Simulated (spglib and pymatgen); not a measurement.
Ga$_{2}$Ag$_{2}$TeSe$_{3}$ structure problem

This cell was written in a non-standard basis with a shifted origin.

```
Ga2Ag2TeSe3
1.0
   -3.62718    -3.06061    -5.47705
    6.48217     3.06061     0.00000
    9.33716    -3.06061    -5.47705
Ag Ga Se Te
2 2 3 1
Direct
  0.58498   0.63808   0.09218
  0.58722   0.89658   0.34844
  0.58780   0.12206   0.60838
  0.54936   0.34252   0.86728
  0.29572   0.96661   0.23065
  0.35580   0.52669   0.73065
  0.35246   0.80005   0.95395
  0.30546   0.20605   0.50095
```

Question: Reduce this cell to its standard setting and name the space group.

Answer: Monoclinic, point group 2, Pearson symbol mS16; the primitive cell holds 8 atoms. Sites, in one of the equivalent choices of origin:

Space group C2 (No. 5); a = 12.964 Å, b = 6.121 Å, c = 6.176 Å, α = 90.00°, β = 117.53°, γ = 90.00°

```tsv
atom	site	symmetry	x	y	z
Ga	4c	1	0.3706	0.1162	0.6102
Ag	4c	1	0.1281	0.1338	0.8708
Te	2a	2	0.0000	0.8531	0.0000
Se	2b	2	0.5000	0.9001	0.5000
Se	4c	1	0.2500	0.3734	0.2800
```

Structure: Materials Project mp-1224849, relaxed with DFT. Analysis: spglib and pymatgen, 0.01 Å.
